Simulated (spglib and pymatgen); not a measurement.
## V$_{3}$Cr$_{3}$Si$_{2}$ in R32

Space group R32, hexagonal axes (No. 155); a = 6.465 Å, b = 6.465 Å, c = 7.926 Å, α = 90.00°, β = 90.00°, γ = 120.00°

```csv
atom,site,symmetry,x,y,z
V,9d,.2,0.2503,0.2503,0.0000
Cr,9e,.2,0.7502,0.7502,0.5000
Si,6c,3.,0.0000,0.0000,0.2508
```

Q: Generate every atomic position in the conventional cell.

A: 24 atoms, in fractional coordinates:

```tsv
atom	x	y	z
V	0.0000	0.7497	0.0000
V	0.0830	0.6667	0.6667
V	0.2503	0.2503	0.0000
V	0.3333	0.4164	0.6667
V	0.4164	0.3333	0.3333
V	0.5836	0.9170	0.6667
V	0.6667	0.0830	0.3333
V	0.7497	0.0000	0.0000
V	0.9170	0.5836	0.3333
Cr	0.0000	0.2498	0.5000
Cr	0.0835	0.4169	0.1667
Cr	0.2498	0.0000	0.5000
Cr	0.3333	0.9165	0.1667
Cr	0.4169	0.0835	0.8333
Cr	0.5831	0.6667	0.1667
Cr	0.6667	0.5831	0.8333
Cr	0.7502	0.7502	0.5000
Cr	0.9165	0.3333	0.8333
Si	0.0000	0.0000	0.2508
Si	0.0000	0.0000	0.7492
Si	0.3333	0.6667	0.4159
Si	0.3333	0.6667	0.9175
Si	0.6667	0.3333	0.0825
Si	0.6667	0.3333	0.5841
```

Structure: Materials Project mp-1216481, relaxed with DFT. Analysis: spglib and pymatgen, 0.01 Å.
